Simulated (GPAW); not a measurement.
GPAW run on CaClF (P4/nmm, 6 atoms in the cell): self-consistent single point.

Computed with LDA (Perdew-Wang 92), GPAW PAW datasets LDA (gpaw-data 1.0.1) (plane waves; GPAW).

The change in words: lattice scaled by 0.98. Reference geometry:
```xyz
6
Lattice="3.8707 0.0000 0.0000 0.0000 3.8707 0.0000 0.0000 0.0000 6.8324" Properties=species:S:1:pos:R:3 pbc="T T T"
Ca     0.0000     1.9353     5.4989
Ca     1.9353     0.0000     1.3335
Cl     1.9353     0.0000     4.4076
Cl     0.0000     1.9353     2.4248
F      1.9353     1.9353     0.0000
F      0.0000     0.0000     0.0000
```

Reference input (self-consistent single point, DFT LDA (Perdew-Wang 92), plane waves, GPAW PAW datasets LDA (gpaw-data 1.0.1)): mode = pw; ecut = 900 eV; xc = LDA; kpts = 7 7 4; mesh shift (steps) = 0 0 0; occupations.name = fermi-dirac; occupations.width = 0.05 eV; nbands = -4; convergence.density = 1e-05 e/electron; convergence.energy = 1e-05 eV/electron; convergence.bands = -2; symmetry.symmorphic = false. This run's input differs from it in these lines:

```diff
@@ -5,5 +5,5 @@
 atoms = Atoms(['Ca', 'Ca', 'Cl', 'Cl', 'F', 'F'],
-              cell=[[3.870655, 0.000000, 0.000000],
-                    [0.000000, 3.870655, 0.000000],
-                    [0.000000, 0.000000, 6.832356]],
+              cell=[[3.793242, 0.000000, 0.000000],
+                    [0.000000, 3.793242, 0.000000],
+                    [0.000000, 0.000000, 6.695709]],
               scaled_positions=[[0.000000, 0.500000, 0.804830],
```

Output, abridged:

```
     iter     time        total  log10-change:
                         energy   eigst   dens
iter:   1 --:--:--   -34.466361   +0.71
iter:   2 --:--:--   -34.338446   +0.30  -1.30
iter:   3 --:--:--   -33.744705   +0.05  -1.35
iter:   4 --:--:--   -33.662866   -0.20  -1.51
iter:   5 --:--:--   -34.134982   -0.34  -1.61
   [... 3 lines left out ...]
iter:   9 --:--:--   -33.652921   -1.05  -2.92
iter:  10 --:--:--   -33.652997   -1.20  -2.85
iter:  11 --:--:--   -33.649927   -1.24  -2.82
iter:  12 --:--:--   -33.649958   -1.48  -3.54
iter:  13 --:--:--   -33.649944c  -1.22  -3.67
iter:  14 --:--:--   -33.649944c  -1.56  -3.87
   [... lines left out ...]
iter:  24 --:--:--   -33.649938c  -2.72  -4.71
iter:  25 --:--:--   -33.649938c  -2.80  -4.95
iter:  26 --:--:--   -33.649938c  -3.03  -5.03c
iter:  27 --:--:--   -33.649938c  -2.82  -5.02c
iter:  28 --:--:--   -33.649938c  -2.23  -5.10c
iter:  29 --:--:--   -33.649938c  -2.42  -5.15c
iter:  30 --:--:--   -33.649938c  -2.52  -5.21c
   [... 40 lines left out ...]
iter:  71 --:--:--   -33.649938c  -6.74  -9.13c
iter:  72 --:--:--   -33.649938c  -6.90  -9.34c
iter:  73 --:--:--   -33.649938c  -6.99  -9.46c
iter:  74 --:--:--   -33.649938c  -7.12  -9.36c
iter:  75 --:--:--   -33.649938c  -7.40c -9.65c
Converged after 75 iterations.

Dipole moment: (0.000000, 0.000000, -0.000000) |e|*Ang

Energy contributions relative to reference atoms: (reference = -67369.002560)

Kinetic:        +33.518996
Potential:      -29.249872
External:        +0.000000
XC:             -36.821090
Entropy (-ST):   +0.000000
Local:           -1.097971
SIC:             +0.000000
--------------------------
Free energy:    -33.649938
Extrapolated:   -33.649938

Showing only first 2 kpts
 Kpt  Band  Eigenvalues  Occupancy
  0    22      3.16074    2.00000
  0    23      3.16074    2.00000
  0    24      8.55142    0.00000
  0    25      9.58646    0.00000

  1    22      3.13727    2.00000
  1    23      3.13727    2.00000
  1    24      8.75448    0.00000
  1    25      9.92697    0.00000

Fermi level: 6.30297

Gap: 5.391 eV
Transition (v -> c):
   [... lines left out ...]
  0 Ca    0.00000    0.00000   -0.01200
  1 Ca    0.00000    0.00000    0.01200
  2 Cl    0.00000    0.00000   -0.06107
  3 Cl    0.00000    0.00000    0.06107
  4 F     0.00000    0.00000    0.00000
  5 F     0.00000    0.00000    0.00000

Stress tensor:
     0.007573     0.000000     0.000000
     0.000000     0.007573     0.000000
     0.000000     0.000000     0.008111
Stress (GPa, Voigt): [1.2133 1.2133 1.2996 0.     0.     0.    ]
```

The run converged in 75 iterations. GPAW prints stress with tension positive. Against the reference run the free energy drops by 16.6 meV/atom, the largest force goes from 0.237 to 0.061 eV/Å and the gap on the mesh goes from 5.415 to 5.391 eV.

At such cutoffs GPAW's stress carries a finite-basis (Pulay) error, which enters relaxed cells too; its log prints stress with tension positive.

The starting cell comes from a database of computed structures (which also holds hypothetical and non-ambient phases and stackings), without a prior relaxation at this level. Its lattice was rescaled by a random factor within 2.5 % of one. For this run, on top of that: lattice scaled by 0.98.

Cost on one core of a shared machine: roughly 5 min.
